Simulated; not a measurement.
Band structure of CaZn (P1, 2 atoms in the cell).

```yaml
crystal:
  lattice:
    - [1.95899, 1.13102, 4.29705]
    - [-1.95899, 1.13102, 4.29705]
    - [0.00000, -2.26205, 4.29705]
  atoms:
    - { symbol: Ca, position: [0.99643, 0.99747, 0.99423] }
    - { symbol: Zn, position: [0.50357, 0.50253, 0.50577] }
```

Computed with PBEsol, PAW files made with PBE (plane waves).

Settings: kpoints.mp_grid.grid = 7 7 7; hamiltonian.xc = pbesol; hamiltonian.pseudopotentials = {kind: paw} (the program's default PAW files); scf.occupations.method = gaussian; scf.occupations.width = 0.2 eV; kpoints.band_path.path = [[0.0, 0.0, 0.0], [0.5, 0.0, 0.0], [0.5, 0.21285268, -0.21285268]]; kpoints.band_path.npoints = 8.

The starting cell comes from a database of computed structures (which also holds hypothetical and non-ambient phases and stackings), without a prior relaxation at this level. Its atoms were displaced at random from the sites of space group no. 166.

Levels in eV from the Fermi level, bands 8 to 14:
| point | 8 | 9 | 10 | 11 | 12 | 13 | 14 |
|---|---|---|---|---|---|---|---|
| Γ | -7.00 | -7.00 | -6.02 | 1.13 | 2.13 | 2.86 | 2.86 |
| L | -6.99 | -6.92 | -3.16 | -1.84 | 0.22 | 1.92 | 2.71 |
| B1 | -7.00 | -6.95 | -2.99 | -0.34 | -0.15 | 0.41 | 3.21 |

Bands cross the Fermi level along this path, so the cell is metallic at this level.

Keys are those of the program.
